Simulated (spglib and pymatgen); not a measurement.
Space group P6₃/mmc (No. 194); a = b = 2.4342 Å, c = 3.8419 Å, α = β = 90.00°, γ = 120.00°

```tsv
atom	site	symmetry	x	y	z
Fe	2c	-6m2	0.3333	0.6667	0.2500
```

Question: List all atoms of the conventional cell.

Answer: 2 atoms, in fractional coordinates:

```
atom       x       y       z
----  ------  ------  ------
Fe    0.3333  0.6667  0.2500
Fe    0.6667  0.3333  0.7500
```

Coordinates from mp-136 of the Materials Project (computed, not measured). By spglib and pymatgen, symprec 0.01 Å.
